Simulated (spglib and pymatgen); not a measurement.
Given:

```
CELL_PARAMETERS angstrom
     -1.84963     1.84963     6.04234
      1.84963    -1.84963     6.04234
      1.84963     1.84963    -6.04234
ATOMIC_POSITIONS crystal
  Ca 0.64331 0.64331 0.00000
  Sm 0.35828 0.35828 0.00000
  Al 0.00722 0.00722 0.00000
  O  0.83230 0.83230 0.00000
  O  0.16719 0.16719 0.00000
  O  0.99585 0.49585 0.50000
  O  0.49585 0.99585 0.50000
```

### Question
Find the space group, the conventional cell and the occupied Wyckoff positions.

### Answer
Tetragonal, point group 4mm, Pearson symbol tI14; the primitive cell holds 7 atoms. Sites, in one of the equivalent choices of origin:

Space group I4mm (No. 107); a = b = 3.6993 Å, c = 12.0847 Å, α = β = γ = 90.00°

```json
[
 {"atom": "Ca", "site": "2a", "symmetry": "4mm", "x": "0.0000", "y": "0.0000", "z": "0.6433"},
 {"atom": "Sm", "site": "2a", "symmetry": "4mm", "x": "0.0000", "y": "0.0000", "z": "0.3583"},
 {"atom": "Al", "site": "2a", "symmetry": "4mm", "x": "0.0000", "y": "0.0000", "z": "0.0072"},
 {"atom": "O", "site": "2a", "symmetry": "4mm", "x": "0.0000", "y": "0.0000", "z": "0.8323"},
 {"atom": "O", "site": "2a", "symmetry": "4mm", "x": "0.0000", "y": "0.0000", "z": "0.1672"},
 {"atom": "O", "site": "4b", "symmetry": "2mm.", "x": "0.0000", "y": "0.5000", "z": "0.4959"}
]
```

Coordinates from mp-1227060 of the Materials Project (computed, not measured). Analysis: spglib and pymatgen, 0.01 Å.
